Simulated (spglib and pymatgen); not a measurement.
Total pair distribution g(r) of the ideal crystal, all pairs weighted alike, broadened by a Gaussian of σ = 0.08 Å:

(r (Å), g(r)): (2.3, 0.00); (2.4, 0.01); (2.5, 0.23); (2.6, 1.69); (2.7, 2.70); (2.8, 1.26); (2.9, 0.63); (3.0, 0.50); (3.1, 3.23); (3.2, 6.72); (3.3, 2.95); (3.4, 0.27); (3.5, 0.02); (3.6, 0.17); (3.7, 0.36); (3.8, 0.16); (3.9, 0.01); (4.0, 0.00); (4.1, 0.04); (4.2, 0.46); (4.3, 1.10); (4.4, 1.08); (4.5, 1.87); (4.6, 1.25); (4.7, 0.23); (4.8, 0.43); (4.9, 0.82); (5.0, 0.33); (5.1, 0.21); (5.2, 1.13); (5.3, 1.80); (5.4, 1.63); (5.5, 3.40); (5.6, 3.72); (5.7, 1.28); (5.8, 0.59); (5.9, 0.46); (6.0, 0.09)

Task: Pick the candidate that matches the pair distribution.
A. TmCoC2, Amm2 (No. 38), a = 3.4630 Å, b = 4.4549 Å, c = 5.9280 Å, α = β = γ = 90.00°
B. TmInPd, P-62m (No. 189), a = b = 7.6542 Å, c = 3.7362 Å, α = β = 90.00°, γ = 120.00°
C. TmIn5Co, P4/mmm (No. 123), a = b = 4.5296 Å, c = 7.4010 Å, α = β = γ = 90.00°
D. TmInPt, P-62m (No. 189), a = b = 7.5889 Å, c = 3.7917 Å, α = β = 90.00°, γ = 120.00°

Result: C, TmIn5Co, P4/mmm (No. 123), a = b = 4.5296 Å, c = 7.4010 Å, α = β = γ = 90.00°

Other candidates: TmCoC2, DFT-relaxed, Materials Project mp-13502; TmInPd, DFT-relaxed, Materials Project mp-1078235; TmInPt, DFT-relaxed, Materials Project mp-20103.

Coordinates from mp-19911 of the Materials Project (computed, not measured). Worked out with spglib and pymatgen to 0.01 Å.
